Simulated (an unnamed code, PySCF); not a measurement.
AlF, charge -1, doublet, at a GFN2-xTB geometry (such geometries of metal compounds can be far from the true shape) (a state made from the parent by changing its charge; the spin is typed, not shown lowest) (in this run its highest filled SCF level lies above zero, so its values depend strongly on the basis, on diffuse functions most of all). Base run: BHANDHLYP/STO-3G run with PySCF.

The PySCF input:
```python
from pyscf import gto, scf, dft

mol = gto.M(
    atom='''
Al   -0.000000   -0.000000   -0.787228
F     0.000000    0.000000    1.137107
''',
    basis='sto-3g',
    charge=-1,
    spin=1,
    verbose=3,
)

mf = dft.UKS(mol)
mf.xc = 'bhandhlyp'
mf.kernel()
```

The same geometry, method and basis name were run in the unnamed code and PySCF, at each program's defaults and at the settings that a row names. The base is PySCF at its defaults. Differences at the defaults can come from grids, fitting, cores and function types together.

| code and settings | ΔE vs base (µEh) | basis functions | E (Eh) | SCF cycles |
|---|---|---|---|---|
| PySCF, defaults (exact integrals, its default grid, spherical functions) | 0.0 | 14 | -337.48757 | 8 |
| unnamed code, defaults (factorised integrals, its default grid, spherical functions) | -3.3 | 14 | -337.48757 | - |
| PySCF, density fitting with def2-universal-jkfit | -684 | 14 | -337.48825 | 8 |
| PySCF, fine grid | -4.5 | 14 | -337.48757 | 8 |
| unnamed code, high accuracy | -3.7 | 14 | -337.48757 | - |

Open shells are given as the SCF converged; they aren't shown to be the lowest states, and a large step between rows can be another state.
